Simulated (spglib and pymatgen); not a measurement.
Simulated powder pattern, Cu Kα1, λ = 1.54056 Å (kinematic, ideal powder, no thermal factors, no anomalous dispersion; the 14 strongest lines at most, above 1 %, up to 2θ = 90°):

```csv
2θ (°),I/Imax (%)
25.04,14
31.63,54
32.49,34
32.52,100
37.49,36
38.61,70
38.69,49
45.76,17
51.39,19
54.98,24
62.24,27
66.16,13
69.57,18
69.97,12
```

Problem. Which structure gives this pattern?
A) SnPPt5, P4/mmm (No. 123), a = b = 3.9960 Å, c = 7.1602 Å, α = β = γ = 90.00°
B) Pr2Ni2Sn, Immm (No. 71), a = 4.3683 Å, b = 5.7419 Å, c = 8.6742 Å, α = β = γ = 90.00°
C) Pr3SnN, Pm-3m (No. 221), a = b = c = 5.0505 Å, α = β = γ = 90.00°
D) PrSnPt, Pnma (No. 62), a = 7.5292 Å, b = 4.6503 Å, c = 8.0778 Å, α = β = γ = 90.00°

Solution. D, PrSnPt, Pnma (No. 62), a = 7.5292 Å, b = 4.6503 Å, c = 8.0778 Å, α = β = γ = 90.00°

Other candidates: SnPPt5, DFT-relaxed, Materials Project mp-1078155; Pr2Ni2Sn, DFT-relaxed, Materials Project mp-1068489; Pr3SnN, DFT-relaxed, Materials Project mp-1206822.

The structure is the DFT-relaxed one (GGA, GGA+U or r2SCAN) of Materials Project entry mp-21453. (spglib and pymatgen; tolerance 0.01 Å.)
